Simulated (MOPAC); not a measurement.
Input for MOPAC: PM7 on BeF+, 2S+1 = 1, a point of a bond scan (R = 1.360 Å). Charge +1.

```
PM7 1SCF PRECISE CHARGE=1 THREADS=1
BeF

Be     0.00000000 1     0.00000000 1     0.00000000 1
F      0.00000000 1     0.00000000 1     1.35990500 1
```

The log:

```
*******************************************************************************
 **                                                                           **
 **                              MOPAC v23.2.5                                **
 **                                                                           **
 *******************************************************************************
 ** MOPAC's Digital Object Identifier: https://doi.org/10.5281/zenodo.6511958 **
 **                                                                           **
 ** Please cite the open-source release paper for use of this MOPAC version:  **
 ** J. E. Moussa and J. J. P. Stewart (2026)                                  **
 ** MOPAC: An open-source semiempirical molecular orbital program             **
 ** J. Open Source Softw., 11(119), 8025, https://doi.org/10.21105/joss.08025 **
 *******************************************************************************

                              PM7 CALCULATION RESULTS

 *******************************************************************************
 *  PM7        - The PM7 Hamiltonian to be used
 *
 *
 *
 *                 CHARGE ON SYSTEM = +1
 *
 *
 *
 *  PRECISE    - TIGHTER CRITERIA TO BE USED
 *  1SCF       - DO 1 SCF AND THEN STOP
 *  THREADS=1  - MULTI-THREADING NOT USED
 *  T=         - A TIME OF 172800.0 SECONDS REQUESTED
 *  DUMP=N     - RESTART FILE WRITTEN EVERY 7200.0 SECONDS REQUESTED
 *******************************************************************************
PM7 1SCF PRECISE CHARGE=1 THREADS=1
 BeF

   ATOM   CHEMICAL          X               Y               Z
  NUMBER   SYMBOL      (ANGSTROMS)     (ANGSTROMS)     (ANGSTROMS)

     1      Be          0.00000000  *   0.00000000  *   0.00000000  *
     2       F          0.00000000  *   0.00000000  *   1.35990500  *



          CARTESIAN COORDINATES

    NO.       ATOM           X           Y           Z

     1        Be          0.0000      0.0000      0.0000
     2         F          0.0000      0.0000      1.3599

 General Reference for PM7:
 "Optimization of Parameters for Semiempirical Methods VI: More Modifications to the
 NDDO Approximations and Re-optimization of Parameters", J. J. P. Stewart, J. Mol. Mod., 1:32, 19 (2013)
 https://link.springer.com/article/10.1007/s00894-012-1667-x

           Empirical Formula: Be F  =     2 atoms



      MOLECULAR POINT GROUP   :   C*v


      RHF CALCULATION, NO. OF DOUBLY OCCUPIED LEVELS = 4


 -------------------------------------------------------------------------------
 PM7 1SCF PRECISE CHARGE=1 THREADS=1
 BeF



     1SCF WAS SPECIFIED, SO BFGS WAS NOT USED
     SCF FIELD WAS ACHIEVED


                              PM7 CALCULATION
                                                       MOPAC v23.2.5 Linux




          FINAL HEAT OF FORMATION =        151.90460 KCAL/MOL =     635.56883 KJ/MOL


          COSMO AREA              =         67.09 SQUARE ANGSTROMS
          COSMO VOLUME            =         50.36 CUBIC ANGSTROMS

          IONIZATION POTENTIAL    =         21.942070 EV
          HOMO LUMO ENERGIES (EV) =        -21.942 -8.643
          NO. OF FILLED LEVELS    =          4
          MOLECULAR WEIGHT        =         28.0106         POINT GROUP:  C*v

          MOLECULAR DIMENSIONS (Angstroms)

            Atom       Atom       Distance
            F     2   Be     1     1.35990
            F     2   Be     1     0.00000
           Be     1    F     2     0.00000


          SCF CALCULATIONS        =          1





   ATOM   CHEMICAL          X               Y               Z
  NUMBER   SYMBOL      (ANGSTROMS)     (ANGSTROMS)     (ANGSTROMS)

     1      Be          0.00000000  *   0.00000000  *   0.00000000  *
     2       F          0.00000000  *   0.00000000  *   1.35990500  *

                             CARTESIAN COORDINATES

   1   Be        0.000000000     0.000000000     0.000000000
   2    F        0.000000000     0.000000000     1.359905000


           Empirical Formula: Be F  =     2 atoms



      MOLECULAR POINT GROUP   :   C*v


                  EIGENVALUES
 -46.54678 -22.82760 -21.94207 -21.94207  -8.64303  -5.58879  -5.58879  -2.95129


              NET ATOMIC CHARGES AND DIPOLE CONTRIBUTIONS

  ATOM NO.   TYPE          CHARGE      No. of ELECS.   s-Pop       p-Pop
    1         Be           1.273638        0.7264     0.18185     0.54452
    2          F          -0.273638        7.2736     1.95441     5.31923
 DIPOLE           X         Y         Z       TOTAL
 POINT-CHG.     0.000     0.000    -6.218     6.218
 HYBRID        -0.000     0.000    -1.326     1.326
 SUM           -0.000     0.000    -7.544     7.544


          ATOMIC ORBITAL ELECTRON POPULATIONS

     Atom    s        px        py        pz
    1 Be   0.18185   0.08060   0.08060   0.38332
    2  F   1.95441   1.91940   1.91940   1.48042

 **********************
 *                    *
 * JOB ENDED NORMALLY *
 *                    *
 **********************




 == MOPAC DONE ==
```

The run finished.

Cost: roughly 0.010 core-seconds.
